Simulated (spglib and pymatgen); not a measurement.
The cell below is in an arbitrary setting: basis, origin, orientation and order of atoms are not standard.

```xyz
4
Lattice="-0.6266 5.0596 -1.3860 1.5271 -1.6882 -1.4971 -4.1315 -3.2460 -0.5542" Properties=species:S:1:pos:R:3 pbc="T T T"
Cu    -3.0984     0.0219    -2.0789
Cu    -0.7193    -0.8849    -1.1088
Pt    -2.7851    -2.5079    -1.3859
Pt    -1.0326     1.6449    -1.8018
```

Task: Find the space group, the conventional cell and the occupied Wyckoff positions.

Result: Trigonal, point group -3m, Pearson symbol hR2; the primitive cell holds 2 atoms. Sites, in one of the equivalent choices of origin:

Space group R-3m, hexagonal axes (No. 166); a = b = 2.725 Å, c = 12.733 Å, α = β = 90.00°, γ = 120.00°

```json
[
 {"atom": "Cu", "site": "3a", "symmetry": "-3m", "x": "0.0000", "y": "0.0000", "z": "0.0000"},
 {"atom": "Pt", "site": "3b", "symmetry": "-3m", "x": "0.0000", "y": "0.0000", "z": "0.5000"}
]
```

The structure is the DFT-relaxed one (GGA, GGA+U or r2SCAN) of Materials Project entry mp-644311. Worked out with spglib and pymatgen to 0.01 Å.
